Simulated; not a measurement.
Input and output of a self-consistent single point for CdS (P3m1, 4 atoms in the cell) (unnamed code).

Method: PBEsol, harder PAW files (source: dft) made with PBE (plane waves; the unnamed code).

```
CdS
1.0
    2.07621    -3.59610     0.00000
    2.07621     3.59610     0.00000
    0.00000     0.00000     6.74016
Cd S
2 2
Direct
  0.66667   0.33333   0.50742
  0.33333   0.66667   0.00000
  0.66667   0.33333   0.87700
  0.33333   0.66667   0.37700
```

Reference input (self-consistent single point, DFT, PBEsol, plane waves, PAW files made with PBE): basis.ecutwfc = 420 eV; kpoints.mp_grid.grid = 7 7 4; hamiltonian.xc = pbesol; hamiltonian.pseudopotentials = {kind: paw} (the program's default PAW files); scf.occupations.method = fermi_dirac; scf.occupations.width = 0.02 eV. This run's input differs from it in these lines:

Input for the unnamed code:
```diff
@@ -12,3 +12,3 @@
 basis:
-  ecutwfc: 420.0 eV
+  ecutwfc: 365.0 eV
 kpoints:
@@ -19,4 +19,4 @@
   pseudopotentials:
-    paw: { folder: ./paw }
     kind: paw
+    source: dft
 scf:
```

Log, with long lists cut:

```
SCF iter   1: F=—  HF=-18142.500387 eV  |F-HF|=—  |Δ(HF+E_count)|=         —  Δρ=2.80e-2  dr2=4.93e-1  ethr=3.10e-3  ⟨swp⟩=5.9  Hψ=3715  notcnv=0
all-band conjugate gradients solve this SCF's bands
preconditioner: auto → Resta (q_TF=auto, 2.444 Å⁻¹)
SCF iter   2: F=—  HF=-18142.418711 eV  |F-HF|=—  |Δ(HF+E_count)|=   8.17e-2  Δρ=1.53e-2  dr2=1.40e-1  ethr=9.48e-4  ⟨swp⟩=2.0  Hψ=1206  notcnv=0  defer=48
   [... lines left out ...]
SCF iter   5: F=—  HF=-18142.406445 eV  |F-HF|=—  |Δ(HF+E_count)|=   9.43e-4  Δρ=2.45e-4  dr2=9.22e-5  ethr=1.43e-6  ⟨swp⟩=2.3  Hψ=1402  notcnv=0  defer=48
SCF iter   6: F=—  HF=-18142.406552 eV  |F-HF|=—  |Δ(HF+E_count)|=   1.06e-4  Δρ=8.33e-5  dr2=7.30e-6  ethr=1.77e-7  ⟨swp⟩=2.0  Hψ=1343  notcnv=0  defer=48
SCF iter   7: F=—  HF=-18142.406564 eV  |F-HF|=—  |Δ(HF+E_count)|=   1.28e-5  Δρ=2.02e-5  dr2=5.59e-7  ethr=1.40e-8  ⟨swp⟩=2.0  Hψ=1354  notcnv=0  defer=48
SCF iter   8: F=-18142.406565 eV  HF=-18142.406565 eV  |F-HF|=4.08e-8  |Δ(HF+E_count)|=   5.03e-7  Δρ=5.04e-6  dr2=3.32e-8  ethr=1.92e-10  ⟨swp⟩=10.1  Hψ=4122  notcnv=0
SCF 1 converged in 8 iterations: F = -18142.406565 eV  dr2 = 3.32e-8
Free energy (F): -18142.406565 eV
Internal energy: -18142.406565 eV  (E = F + TS)
E sigma→0 (E₀):  -18142.406565 eV
Fermi energy:    7.104588 eV
--- Forces (eV/Å), atoms counted from 1 ---
  atom   1  Cd    -0.00000000     0.00000000    -0.33915427
  atom   2  Cd     0.00000000    -0.00000000     0.07839894
  atom   3  S      0.00000000     0.00000000     0.19800901
  atom   4  S      0.00000000    -0.00000000     0.06271043
--- Stress (GPa, compression-positive) ---
       -1.398409       0.000000       0.000000
        0.000000      -1.398409       0.000000
        0.000000       0.000000      -0.392733
  P = ⅓ Tr σ = -1.0632 GPa (-10.632 kbar)
  The stress holds the Pulay correction. Without it, at fixed plane waves, as pw.x and ABINIT print it: P = -12.0665 GPa
```

The run converged in 8 iterations. Against the reference run the pressure moves little (-1.03 to -1.06 GPa), the largest force stays at 0.339 eV/Å and the gap on the mesh goes from 1.041 to 1.057 eV.

The starting cell has typed, rounded lattice constants, without a prior relaxation at this level. Its lattice was rescaled by up to half a per cent. One atom was moved a little off its site on purpose. The unnamed code's pressure includes its estimate of the finite-basis (Pulay) stress. Without the estimate this run gives -12.07 GPa. The cutoff lies below the one recommended for these files.
